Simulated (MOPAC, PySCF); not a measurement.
Isomers of C3H4O2. All species are isolated molecules in the gas phase. One relaxed conformer stands for each flexible species; it need not be the lowest. Strings in code marks are SMILES.

Quantity: electronic energy of isomers of C3H4O2 relative to `C=CC(=O)O` (C–C–C–O torsion 180°, O–C–O–H torsion 0°), in kcal/mol. Semi-empirical values (MOPAC) are differences of heats of formation.

Level 1: B3LYP/3-21G // B3LYP-D3(BJ)/def2-TZVP (PySCF)
Level 2: PBE/6-31G* // B3LYP-D3(BJ)/def2-TZVP (PySCF)
Level 3: HF/3-21G // B3LYP-D3(BJ)/def2-TZVP (PySCF)
Level 4: AM1 // B3LYP-D3(BJ)/def2-TZVP (MOPAC)

```csv
species,level 1,level 2,level 3,level 4
`OCC1=CO1`,111.0,98.2,119.0,94.6
`O=C[C@@H]1CO1` (O–C–C–O torsion 155°),45.7,30.7,51.4,38.4
`O/C=C1/CO1` (H–O–C–C torsion 0°),66.4,52.3,72.4,52.2
"`O=C/C=C\O` (O–C–C–C torsion 0°, C–C–O–H torsion 0°)",3.94,4.05,12.5,11.1
"`O=C/C=C/O` (O–C–C–C torsion 0°, C–C–O–H torsion 0°)",17.3,15.4,20.3,6.36
`OC#CCO`,59.8,64.5,54.2,38.5
"`O=CCC=O` (O–C–C–C torsion -70°, C–C–C–O torsion -126°)",17.4,12.5,22.1,6.28
`O=C=CCO`,24.6,24.4,26.6,16.3
"`OC1(O)C=C1` (H–O–C–O torsion -53°, O–C–O–H torsion -53°)",75.9,62.6,74.2,56.6
`OC1=COC1` (H–O–C–C torsion 0°),56.6,49.7,61.7,56.6
`C1=COCO1`,29.4,28.7,30.9,21.3
`O/C=C1\CO1` (H–O–C–C torsion 180°),70.1,55.3,76.0,57.1
```
